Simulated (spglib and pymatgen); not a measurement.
Total pair distribution g(r) of the ideal crystal, all pairs weighted alike, broadened by a Gaussian of σ = 0.08 Å:

(r (Å), g(r)): (1.5, 0.00); (1.6, 0.05); (1.7, 0.66); (1.8, 2.05); (1.9, 2.11); (2.0, 1.17); (2.1, 0.83); (2.2, 0.89); (2.3, 0.49); (2.4, 0.08); (2.5, 0.04); (2.6, 0.43); (2.7, 1.67); (2.8, 2.36); (2.9, 1.25); (3.0, 0.52); (3.1, 0.92); (3.2, 1.23); (3.3, 1.15); (3.4, 1.06); (3.5, 0.66); (3.6, 0.63); (3.7, 0.91); (3.8, 1.01); (3.9, 1.01); (4.0, 1.05); (4.1, 1.19); (4.2, 0.86); (4.3, 0.94); (4.4, 1.34); (4.5, 1.28); (4.6, 1.13); (4.7, 0.87); (4.8, 0.78); (4.9, 0.77); (5.0, 0.86); (5.1, 1.21); (5.2, 1.45); (5.3, 1.23); (5.4, 1.05); (5.5, 0.86); (5.6, 0.71); (5.7, 0.86); (5.8, 1.20); (5.9, 1.43); (6.0, 1.27)

Problem. Pick the candidate that matches the pair distribution.
A) Li2Ti(IO3)6, P3 (No. 143), a = b = 9.5349 Å, c = 5.1829 Å, α = β = 90.00°, γ = 120.00°
B) Cs2Li2TiO4, P-1 (No. 2), a = 5.7854 Å, b = 5.8929 Å, c = 9.4152 Å, α = 83.67°, β = 74.39°, γ = 86.62°
C) LiTiP2O7, P2₁ (No. 4), a = 4.9487 Å, b = 8.2881 Å, c = 7.0479 Å, α = γ = 90.00°, β = 108.86°
D) TiAg2(IO3)6, R-3, hexagonal axes (No. 148), a = b = 11.0824 Å, c = 11.5616 Å, α = β = 90.00°, γ = 120.00°

Solution. A, Li2Ti(IO3)6, P3 (No. 143), a = b = 9.5349 Å, c = 5.1829 Å, α = β = 90.00°, γ = 120.00°

Other candidates: LiTiP2O7, DFT-relaxed, Materials Project mp-26629; Cs2Li2TiO4, DFT-relaxed, Materials Project mp-8294; TiAg2(IO3)6, DFT-relaxed, Materials Project mp-1194095.

The structure is the DFT-relaxed one (GGA, GGA+U or r2SCAN) of Materials Project entry mp-1222778. Analysis: spglib and pymatgen, 0.01 Å.
